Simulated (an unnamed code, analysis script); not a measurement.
**VSe: canting in a transverse field**

Aim: how far a field across the moments' axis cants the sublattices of VSe.

Program: the unnamed code. Level of theory: PBE with U = 3.2 eV on V d, PAW set soft_2. Results are calculated unless marked as measured.

The database entry behind the starting cell is an old determination (1939), so it need not match the best structure at ambient conditions.

**1. Set-up**

It takes space group P6_3/mmc (No. 194, hexagonal). The conventional cell has a = 3.582 Å, b = 3.582 Å, c = 5.992 Å, α = 90.00°, β = 90.00°, γ = 120.00°. V has 6 Se at 2.55 Å nearest. Nearest to Se lie 6 V at 2.55 Å. Farther neighbours and most contacts between anions are not listed.

The cell of this run holds 4 atoms, 2 of them with a starting moment; values «a cell» refer to the cell of the run in question.

**2. The collinear state**

First a free collinear run, to see which state the typed moments lead to.

The input, input.yaml:

```yaml
crystal:
  lattice:
    - [3.582, 0.0, 0.0]
    - [-1.791, 3.1021029964, 0.0]
    - [0.0, 0.0, 5.992]
  atoms:
    - { symbol: V, position: [0.0, 0.0, 0.0], spin: 2.0 }
    - { symbol: V, position: [0.0, 0.0, 0.5], spin: -2.0 }
    - { symbol: Se, position: [0.3333333333, 0.6666666667, 0.25] }
    - { symbol: Se, position: [0.6666666667, 0.3333333333, 0.75] }
magnetization:
  spin_polarized: true
kpoints:
  mp_grid: { grid: [5, 5, 3] }
hamiltonian:
  xc: pbe
  hubbard: { sites: [{ species: V, l: d, u_eff: 3.2 }] }
scf:
  occupations: { method: fermi_dirac, width: 0.05 }
  max_iter: 120
  convergence: { dr2_threshold: 1.0e-08 }
output:
  write_density: true
  write_potential: true
  elf: true
  volumetric_format: npy
```

Started as:

```console
dft run input.yaml --threads 1 --pin off --max-ram 2048MiB --backend cpu --events-out ev --progress --plain --runs-dir out
```

Numbers of over 12 decimals in the logs are rounded to 6 here.

What it wrote:

```text
V: projections on atomic orbitals take those of the free atom [Ne] 3s2 3p6 3d3 4s2, of charge +0.00 (hamiltonian.pseudopotentials.projection_atoms); the dataset's partial waves leave at most 5.8e-7 of an orbital's norm unspanned inside its sphere
Se: projections on atomic orbitals take those of the free atom [Ar] 3d10 4s2 4p4, of charge +0.00 (hamiltonian.pseudopotentials.projection_atoms); the dataset's partial waves leave at most 2.3e-6 of an orbital's norm unspanned inside its sphere
Engine: dft, aarch64-unknown-linux-gnu
Pseudopotentials: kind: paw
Pseudopotential: V, paw, valence charge 13, recommended cutoff 420 eV (normal), V.paw
Pseudopotential: Se, paw, valence charge 16, recommended cutoff 420 eV (normal), Se.paw
Functional definition: PBE
  parameter kappa = 0.804
  parameter beta = 0.066725
  exchange = pbe_x(kappa = kappa, mu = beta*pi^2/3)
  correlation = pbe_c(beta = beta)
Crystal: 4 atoms, lattice volume = 66.582 Å³
Basis set: ecut = 420 eV, 1287 PW (Γ)
Bands: 38, of which v1, the nominal top of the filled ones, is band 29 counted from 1 (28 counted from 0)
Symmetry: 12 space group operations
Space group: P-3m1 (ITA 164), of the structure as read, at distance tolerance 4.1e-5 Å
Magnetic group: BNS 194.269 (UNI 1499), of the structure as read, at distance tolerance 4.1e-5 Å
k-points: 12 of 75
Non-local potential: V, projectors of the file, l = 0: 3, l = 1: 2, l = 2: 3, l = 3: 1
Non-local potential: Se, projectors of the file, l = 0: 2, l = 1: 2, l = 2: 3, l = 3: 1
PAW form: soft (Blöchl's): semilocal exchange-correlation on the pseudo side does not see the compensation charge
PAW one-centre angular grid: V, 590 points (default); XC on 64 Gauss nodes
PAW one-centre angular grid: Se, 590 points (default); XC on 64 Gauss nodes
Initial density: superposition of atomic densities (chi_scale 0.1, normalization cell, long waves kept (reshape's long-wave potential 0.00 eV rms))
Starting moments: Σ|m| = 4 μB on 2 of 4 sites
Starting magnetic order: altermagnet, g-wave, bulk spin-momentum locking; spin-degenerate planes through Γ normal to [0 0 1], [1 -1 0], [1 2 0], [2 1 0] of the run's lattice
Initial wavefunctions: pseudopotential atomic-orbital guess
Functional: x = pbe(κ = 0.804, μ = 0.219515), c = pbe(β = 0.066725)
SCF iter   1: F=—  HF=-16762.263878 eV  |F-HF|=—  |Δ(HF+E_count)|=         —  Δρ=9.75e-2 (↑9.75e-2 ↓9.75e-2)  dr2=2.38e1  dr2_m=1.81e0  M=0.000 μB ∫|m|=6.298 μB  β_m=1.00  ethr=3.10e-3  ⟨swp⟩=4.9  Hψ=3007  notcnv=0  defer=2
preconditioner: auto → Kerker (q_TF=auto, 2.666 Å⁻¹)  [metal: Δε(μ)=0.115 eV  Ē_g=7.395 eV  σ=0.050 eV  W_gap=0.48  n_scr=22 (ndim 8)  ℏωp=21.3 eV  f_vac=0.000  D(μ)=2.41/eV (n_scr^D=22)]
spin=Collinear: Kerker preconditioning applied to the charge; magnetization (m = ρ↑ − ρ↓) channel mixes plain (no charge-response kernel on spin).
SCF iter   2: F=—  HF=-16760.216706 eV  |F-HF|=—  |Δ(HF+E_count)|=    2.05e0  Δρ=3.17e-2 (↑3.17e-2 ↓3.17e-2)  dr2=3.43e0  dr2_m=6.53e-2  M=0.000 μB ∫|m|=6.308 μB  β_m=1.00  ethr=3.10e-3  ⟨swp⟩=3.0  Hψ=1853  notcnv=0  defer=40
preconditioner: auto → Resta (q_TF=auto, 2.666 Å⁻¹)  ε∞=7.6  [insulator: Δε(μ)=0.286 eV  Ē_g=8.327 eV  σ=0.050 eV  W_gap=0.88  n_scr=22 (ndim 8)  ℏωp=21.3 eV  f_vac=0.000  D(μ)=0.21/eV (n_scr^D=0)  ε∞_Penn≈7.6]
spin=Collinear: Resta preconditioning applied to the charge; magnetization (m = ρ↑ − ρ↓) channel mixes plain (no charge-response kernel on spin).
SCF iter   3: F=—  HF=-16760.454968 eV  |F-HF|=—  |Δ(HF+E_count)|=   2.38e-1  Δρ=1.78e-2 (↑1.78e-2 ↓1.78e-2)  dr2=5.45e-1  dr2_m=3.49e-2  M=-0.000 μB ∫|m|=6.145 μB  β_m=0.30  ethr=3.10e-3  ⟨swp⟩=2.3  Hψ=1301  notcnv=0  defer=40
SCF iter   4: F=—  HF=-16760.815658 eV  |F-HF|=—  |Δ(HF+E_count)|=   3.61e-1  Δρ=1.23e-2 (↑1.23e-2 ↓1.23e-2)  dr2=2.08e-1  dr2_m=4.95e-2  M=0.000 μB ∫|m|=5.960 μB  β_m=0.30  ethr=9.39e-4  ⟨swp⟩=4.1  Hψ=1920  notcnv=0  defer=40
SCF iter   5: F=—  HF=-16761.093308 eV  |F-HF|=—  |Δ(HF+E_count)|=   2.78e-1  Δρ=6.77e-3 (↑6.76e-3 ↓6.77e-3)  dr2=5.51e-2  dr2_m=1.82e-2  M=0.000 μB ∫|m|=5.974 μB  β_m=1.00  ethr=3.58e-4  ⟨swp⟩=2.1  Hψ=1270  notcnv=0  defer=40
SCF iter   6: F=—  HF=-16761.260404 eV  |F-HF|=—  |Δ(HF+E_count)|=   1.67e-1  Δρ=4.87e-3 (↑4.86e-3 ↓4.87e-3)  dr2=5.01e-2  dr2_m=2.71e-3  M=-0.000 μB ∫|m|=6.009 μB  β_m=1.00  ethr=9.50e-5  ⟨swp⟩=2.8  Hψ=1616  notcnv=0  defer=40
SCF iter   7: F=—  HF=-16761.331955 eV  |F-HF|=—  |Δ(HF+E_count)|=   7.16e-2  Δρ=1.40e-3 (↑1.40e-3 ↓1.39e-3)  dr2=1.54e-3  dr2_m=5.61e-4  M=-0.000 μB ∫|m|=5.956 μB  β_m=0.30  ethr=8.63e-5  ⟨swp⟩=2.1  Hψ=1284  notcnv=0  defer=40
SCF iter   8: F=—  HF=-16761.380724 eV  |F-HF|=—  |Δ(HF+E_count)|=   4.88e-2  Δρ=1.44e-3 (↑1.43e-3 ↓1.44e-3)  dr2=1.14e-3  dr2_m=9.79e-4  M=0.000 μB ∫|m|=5.931 μB  β_m=0.30  ethr=2.66e-6  ⟨swp⟩=2.0  Hψ=1454  notcnv=0  defer=40
SCF iter   9: F=—  HF=-16761.406888 eV  |F-HF|=—  |Δ(HF+E_count)|=   2.62e-2  Δρ=1.07e-3 (↑1.07e-3 ↓1.07e-3)  dr2=4.01e-4  dr2_m=6.11e-4  M=0.000 μB ∫|m|=5.919 μB  β_m=0.30  ethr=1.96e-6  ⟨swp⟩=2.0  Hψ=1579  notcnv=0  defer=40
SCF iter  10: F=—  HF=-16761.421660 eV  |F-HF|=—  |Δ(HF+E_count)|=   1.48e-2  Δρ=9.51e-4 (↑9.51e-4 ↓9.51e-4)  dr2=3.22e-4  dr2_m=4.74e-4  M=0.000 μB ∫|m|=5.908 μB  β_m=0.30  ethr=6.91e-7  ⟨swp⟩=2.0  Hψ=1084  notcnv=0  defer=40
SCF iter  11: F=—  HF=-16761.429931 eV  |F-HF|=—  |Δ(HF+E_count)|=   8.27e-3  Δρ=7.54e-4 (↑7.54e-4 ↓7.54e-4)  dr2=2.29e-5  dr2_m=3.33e-4  M=0.000 μB ∫|m|=5.899 μB  β_m=0.30  ethr=5.55e-7  ⟨swp⟩=2.4  Hψ=1316  notcnv=0  defer=40
Mixer restart at iter 11: flushing history
spin-set hold released at iteration 11 (site moments contracting): the magnetisation degrees of freedom join the quasi-Newton model from the next iteration; the mixer history was flushed
SCF iter  12: F=—  HF=-16761.434610 eV  |F-HF|=—  |Δ(HF+E_count)|=   4.68e-3  Δρ=7.09e-4 (↑7.09e-4 ↓7.09e-4)  dr2=7.64e-5  dr2_m=2.81e-4  M=-0.000 μB ∫|m|=5.890 μB  β_m=0.65  ethr=3.95e-8  ⟨swp⟩=2.0  Hψ=1350  notcnv=0  defer=40
SCF iter  13: F=—  HF=-16761.441053 eV  |F-HF|=—  |Δ(HF+E_count)|=   6.44e-3  Δρ=2.98e-4 (↑2.98e-4 ↓2.98e-4)  dr2=4.43e-5  dr2_m=3.31e-5  M=-0.000 μB ∫|m|=5.858 μB  β_m=0.79  ethr=3.95e-8  ⟨swp⟩=3.0  Hψ=1780  notcnv=0  defer=40
SCF iter  14: F=—  HF=-16761.441162 eV  |F-HF|=—  |Δ(HF+E_count)|=   1.09e-4  Δρ=1.77e-4 (↑1.77e-4 ↓1.77e-4)  dr2=2.91e-5  dr2_m=1.16e-5  M=-0.000 μB ∫|m|=5.852 μB  β_m=0.84  ethr=3.95e-8  ⟨swp⟩=2.0  Hψ=1738  notcnv=0  defer=40
SCF iter  15: F=—  HF=-16761.441183 eV  |F-HF|=—  |Δ(HF+E_count)|=   2.11e-5  Δρ=5.47e-5 (↑5.47e-5 ↓5.47e-5)  dr2=4.12e-6  dr2_m=6.45e-7  M=-0.000 μB ∫|m|=5.849 μB  β_m=0.92  ethr=3.95e-8  ⟨swp⟩=2.0  Hψ=1568  notcnv=0  defer=40
SCF iter  16: F=—  HF=-16761.441186 eV  |F-HF|=—  |Δ(HF+E_count)|=   3.11e-6  Δρ=1.76e-5 (↑1.76e-5 ↓1.76e-5)  dr2=2.24e-7  dr2_m=9.88e-8  M=-0.000 μB ∫|m|=5.849 μB  β_m=0.96  ethr=7.10e-9  ⟨swp⟩=2.0  Hψ=1558  notcnv=0  defer=40
SCF iter  17: F=—  HF=-16761.441186 eV  |F-HF|=—  |Δ(HF+E_count)|=   5.24e-7  Δρ=6.67e-6 (↑6.66e-6 ↓6.67e-6)  dr2=5.09e-8  dr2_m=1.10e-8  M=0.000 μB ∫|m|=5.849 μB  β_m=0.86  ethr=3.86e-10  ⟨swp⟩=2.0  Hψ=1568  notcnv=0  defer=40
SCF iter  18: F=-16761.441186 eV  HF=-16761.441186 eV  |F-HF|=7.39e-10  |Δ(HF+E_count)|=   6.41e-8  Δρ=3.01e-6 (↑2.92e-6 ↓3.01e-6)  dr2=2.92e-9  dr2_m=4.58e-9  M=-0.000 μB ∫|m|=5.849 μB  ethr=1.72e-11  ⟨swp⟩=7.2  Hψ=3303  notcnv=0
SCF 1 converged in 18 iterations: F = -16761.441186 eV  dr2 = 2.92e-9
  greatest PAW one-centre occupation: 1.000 electrons in one spin orbital (limit 2), on the Se atom at site 3 (counted from 0), in its partial waves of l = 2
SCF converged after 18 iterations
Magnetization: -0.0000 μB (29.0000 up, 29.0000 down)
Absolute magnetization: 5.8508 μB (∫|ρ↑−ρ↓|, with the PAW one-centre terms)
Spin contamination: 2.8960 ħ² per cell (⟨S²⟩ above its minimum at these occupations)
Per-site moments (μB) at R_I (Å): [(2.424150, 1.053363), (-2.424152, 1.053363), (4.1978069288180983e-7, 1.053363), (4.197806927798643e-7, 1.053363)]
Free energy (F): -16761.441186 eV
Harris-Foulkes:  -16761.441186 eV  (|F-HF|=7.39e-10)
Internal energy: -16761.441186 eV  (E = F + TS)
E sigma→0 (E₀):  -16761.441186 eV
Fermi energy:    14.614454 eV
--- Per-component energies (eV) ---
  E_band       = -949.003015
  E_kinetic    = 920.823140
  E_local      = -6181.554677  (includes V_loc(G=0)·N_el)
  E_nonlocal   = -1271.467152
  E_hartree    = 3044.197449
  E_xc         = -472.580427
  E_vxc        = -531.420252  (∫ρ·V_xc dr)
  E_hubbard    = 2.777937  (on-site DFT+U / exact-exchange correction)
  E_vhub       = -6.749218  (the Hubbard potential's part of the band-sum identity)
  E_paw        = -6055.551950  (= ΣΔE_a)
  E_vpaw       = 32.974467  (= ΣTr[D̂ρ^β])
  E_aug_tail   = -0.000758  (compensation charges beyond the density's cutoff)
  E_ewald      = -6748.084749
  E_smearing   = -0.000000  (= −TS)
  E_closure    = 0.000000  (closes the sum)
  Σ components = -16761.441186   (vs F -16761.441186, Δ=0.00e0)
--- Band table (eV; the first three rows and the last of 24) ---
  k-point 0 ↑: bands = [... 25 lower, 12.1475, 13.0451, 13.2568, 13.2568, 15.4919, 15.4919, 17.4994, 17.4994, ... 5 higher]
  k-point 1 ↑: bands = [... 25 lower, 12.0499, 12.6327, 12.6327, 12.7394, 16.5979, 16.5979, 16.9471, 17.3220, ... 5 higher]
  k-point 2 ↑: bands = [... 25 lower, 11.5397, 12.0831, 13.0294, 13.2269, 15.8170, 16.5529, 17.3178, 17.8714, ... 5 higher]
  k-point 11 ↓: bands = [... 25 lower, 10.6461, 12.3768, 12.8969, 12.9859, 16.0355, 16.6103, 17.2207, 18.0685, ... 5 higher]
Occupation matrices written to <dir>
```

Wall time 16 s (1 thread of Arm Neoverse N1, shared host); peak memory 0.36 GiB.

The column dr2 measures how far the density is from self-consistency, as an energy; F and HF (Harris–Foulkes) agree once it is small.

Spin moment in the atom's sphere by atom:

```csv
atom,spin moment in the atom's sphere (μB)
V1,2.42
V2,-2.42
Se3,0.00
Se4,0.00
```

Tables count atoms from 1; parts of the log count from 0.

The run ends antiferromagnetic, with a net moment of 0 μB a cell. Only this order was typed.

Spin density in the ac plane at fractional y = 0.000, with atoms of V within 0.2 Å of it.

Ten even steps from '0' (-2.9 e/Å³) to '9' (3.1 e/Å³), each cell a mean:
```
87655444445567
76554444445556
55544444444555
55444444444455
44444444444444
44444444444444
44444444444444
44444444444444
34444444444443
23444444444443
01344444444431
01344444444421
12344444444432
33444444444443
44444444444444
44444444444444
44444444444444
44444444444444
55444444444445
55544444444455
66554444444556
87555444445567
98655444445568
```
Columns run along a (3.6 Å), rows up along c (6.0 Å). Atoms in or near the plane, at fractional coordinates: V at (0.00, 0.00), V at (0.00, 0.50).

Valence density in the ac plane at fractional y = 0.000, with atoms of V within 0.2 Å of it. It is the smooth field of the valence electrons, not physical close to the nuclei.

Ten steps, logarithmic in the rise over the least value, from '0' (0 e/Å³) to '9' (16 e/Å³), each cell a mean:
```
98741000002479
87521000001357
54311111111134
21111111111112
00011122211100
00011222211100
11011122211101
32111111111112
65311111111235
87531000001367
99741000002579
99741000002579
98631000001468
65421111111246
33111111111123
11111122211111
00011222211100
00011122211100
11111122111111
43211111111123
76421000001357
98631000001478
99741000002589
```
Columns run along a (3.6 Å), rows up along c (6.0 Å). Atoms in or near the plane, at fractional coordinates: V at (0.00, 0.00), V at (0.00, 0.50).

ELF in the ac plane at fractional y = 0.000, with atoms of V within 0.2 Å of it. It is the smooth field of the valence electrons, not physical close to the nuclei.

Ten even steps from '0' (0.13) to '9' (0.77), each cell a mean:
```
99830011100489
98400234310158
74102566641015
21015788874101
11147888886311
11247888887421
10136888886210
31014788763002
85101456530026
98510123210269
99840000001599
99940000001699
99720012100379
86201355530037
42003677762003
10036888885200
11247888887411
11147888886311
10025888875101
53002577752014
98400244320148
99730011100489
89950000001699
```
Columns run along a (3.6 Å), rows up along c (6.0 Å). Atoms in or near the plane, at fractional coordinates: V at (0.00, 0.00), V at (0.00, 0.50).

**3. No field**

The reference on spinors, with the moments a degree off the axis so that they are free to turn.

The input, input.yaml:

```yaml
crystal:
  lattice:
    - [3.582, 0.0, 0.0]
    - [-1.791, 3.1021029964, 0.0]
    - [0.0, 0.0, 5.992]
  atoms:
    - { symbol: V, position: [0.0, 0.0, 0.0], spin: 2.42, spin_axis: [0.019996, 0.0, 0.9998] }
    - { symbol: V, position: [0.0, 0.0, 0.5], spin: 2.42, spin_axis: [0.019996, 0.0, -0.9998] }
    - { symbol: Se, position: [0.3333333333, 0.6666666667, 0.25] }
    - { symbol: Se, position: [0.6666666667, 0.3333333333, 0.75] }
kpoints:
  mp_grid: { grid: [5, 5, 3] }
hamiltonian:
  xc: pbe
  hubbard: { sites: [{ species: V, l: d, u_eff: 3.2 }] }
  noncollinear_xc: spin_density_matrix_gradient
scf:
  occupations: { method: fermi_dirac, width: 0.05 }
  max_iter: 120
  convergence: { dr2_threshold: 1.0e-09 }
basis:
  ecutwfc: 420.0
magnetization:
  noncollinear: true
```

What it wrote:

```text
[...]
Crystal: 4 atoms, lattice volume = 66.582 Å³
Basis set: ecut = 420 eV, 1287 PW (Γ)
Bands: 70, of which v1, the nominal top of the filled ones, is band 58 counted from 1 (57 counted from 0)
Symmetry: 2 space group operations + 2 with time reversal
[...]
k-points: 26 of 75 (time reversal used)
[...]
Starting moments: Σ|m| = 4.84 μB on 2 of 4 sites
[...]
SCF iter   1: F=—  HF=-16762.801345 eV  |F-HF|=—  |Δ(HF+E_count)|=         —  Δρ=1.66e-1  dr2=2.51e1  dr2_m=1.21e0  ethr=3.10e-3  |M|=1.36e-1 ∫|m|=6.77e0 μB  |m|>n=0.0e0 m-floor=0.0e0 τ_xc=5.0e-4  β_m=1.00  ⟨swp⟩=4.4  Hψ=5397  notcnv=0
[...]
spin=Noncollinear: Kerker preconditioning applied to the charge; magnetization (m_x, m_y, m_z) channels mix plain (no charge-response kernel on spin).
SCF iter   2: F=—  HF=-16760.317852 eV  |F-HF|=—  |Δ(HF+E_count)|=    2.48e0  Δρ=6.01e-2  dr2=3.49e0  dr2_m=3.11e-1  ethr=3.10e-3  |M|=1.36e-1 ∫|m|=6.34e0 μB  |m|>n=0.0e0 m-floor=0.0e0 τ_xc=7.5e-3  β_m=1.00  ⟨swp⟩=3.0  Hψ=3474  notcnv=0  defer=67
[...]
spin=Noncollinear: Resta preconditioning applied to the charge; magnetization (m_x, m_y, m_z) channels mix plain (no charge-response kernel on spin).
SCF iter   3: F=—  HF=-16760.379600 eV  |F-HF|=—  |Δ(HF+E_count)|=   6.17e-2  Δρ=3.56e-2  dr2=5.60e-1  dr2_m=1.94e-1  ethr=3.10e-3  |M|=1.37e-1 ∫|m|=6.11e0 μB  |m|>n=0.0e0 m-floor=0.0e0 τ_xc=8.1e-3  β_m=1.00  ⟨swp⟩=2.6  Hψ=2604  notcnv=0  defer=66
[...]
SCF iter  24: F=-16761.441183 eV  HF=-16761.441183 eV  |F-HF|=1.75e-9  |Δ(HF+E_count)|=   5.22e-8  Δρ=1.47e-6  dr2=5.04e-11  dr2_m=3.52e-10  ethr=1.61e-12  |M|=2.71e-4 ∫|m|=5.85e0 μB  |m|>n=0.0e0 m-floor=0.0e0 τ_xc=1.5e-5  ⟨swp⟩=4.2  Hψ=5362  notcnv=0
SCF 1 converged in 24 iterations: F = -16761.441183 eV  dr2 = 5.04e-11
[...]
SCF converged after 24 iterations
Magnetization: |M| = 0.0003 μB,  M = (-0.0003, -0.0000, +0.0000) μB
Absolute magnetization: 5.8509 μB (∫|m|, with the PAW one-centre terms)
  site 0: m = (-0.0001, -0.0000, +2.4242) μB, |m| = 2.4242 μB  (R = 1.05 Å)
  site 1: m = (-0.0001, -0.0000, -2.4242) μB, |m| = 2.4242 μB  (R = 1.05 Å)
  site 2: m = (+0.0000, +0.0000, -0.0000) μB, |m| = 0.0000 μB  (R = 1.05 Å)
  site 3: m = (+0.0000, +0.0000, +0.0000) μB, |m| = 0.0000 μB  (R = 1.05 Å)
Free energy (F): -16761.441183 eV
[...]
Internal energy: -16761.441183 eV  (E = F + TS)
E sigma→0 (E₀):  -16761.441183 eV
Fermi energy:    14.614457 eV
[...]
--- Hubbard shell moments (per corrected site; Tr N, ν in electrons; μ in μ_B) ---
  shell 0: Tr N=3.8454  μ_S=(-0.0001, -0.0000, +2.8775)  μ_L=(-0.0000, -0.0000, +0.0000)  μ=(-0.0001, -0.0000, +2.8775)  ν=0.0000 along (-0.000, -0.000, +1.000)
  shell 1: Tr N=3.8454  μ_S=(-0.0001, -0.0000, -2.8775)  μ_L=(-0.0000, -0.0000, -0.0000)  μ=(-0.0001, -0.0000, -2.8775)  ν=0.0000 along (-0.000, -0.000, -1.000)
Occupation matrices written to <dir>
```

The job ended after 2.9 min (1 thread; peak memory 0.54 GiB).

The net moment is 0 μB a cell, and the largest site carries 2.42 μB.

[end of part 1 of 2]

[Logs and program files are shortened in this print: banners, set-up blocks, solver, clock and traceback lines can be left out without a mark of their own.]

[Logs are printed without paths, hosts, clocks, repeated set-up lines and the standing remarks that a program may print on its own settings, such as how far it seeks lower states.]

[Hosts, paths, dates, database ids (printed as entryN), source tags and the programs' standing remarks are cut or masked in the printed files.]
